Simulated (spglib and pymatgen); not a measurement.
Input:

```xyz
16
Lattice="3.6256 -6.8244 0.0000 3.6256 6.8244 0.0000 -1.2406 0.0000 9.6837" Properties=species:S:1:pos:R:3 pbc="T T T"
Cs     4.0881     1.3111     9.0656
Cs     1.9226    -1.3111     0.6181
Cs     1.3023     1.3111     5.4600
Cs     4.7084    -1.3111     4.2237
Li     1.0884    -2.7004     6.1453
Li     4.9223     2.7004     3.5384
Li     4.3020    -2.7004     8.3803
Li     1.7087     2.7004     1.3034
Cl     3.3155     1.4323     2.4209
Cl     2.6952    -1.4323     7.2628
Cl     5.0550     1.8298     5.7158
Cl     0.9557    -1.8298     3.9679
Cl     0.3354     1.8298     8.8098
Cl     5.6753    -1.8298     0.8740
Cl     2.6952     4.2789     7.2628
Cl     3.3155    -4.2789     2.4209
```

**Question.** Reduce this cell to its standard setting and name the space group.

**Answer.** Monoclinic, point group 2/m, Pearson symbol mS32; the primitive cell holds 16 atoms. Sites, in one of the equivalent choices of origin:

Space group C2/c (No. 15); a = 7.2512 Å, b = 13.6489 Å, c = 9.7628 Å, α = γ = 90.00°, β = 97.30°

| atom | site | symmetry | x | y | z |
|---|---|---|---|---|---|
| Cs | 8f | 1 | 0.2761 | 0.0961 | 0.0638 |
| Li | 8f | 1 | 0.2413 | 0.3022 | 0.3654 |
| Cl | 4e | 2 | 0.0000 | 0.3951 | 0.2500 |
| Cl | 8f | 1 | 0.2019 | 0.1341 | 0.4097 |
| Cl | 4e | 2 | 0.0000 | 0.1865 | 0.7500 |

Coordinates from mp-1188344 of the Materials Project (computed, not measured). Worked out with spglib and pymatgen to 0.01 Å.
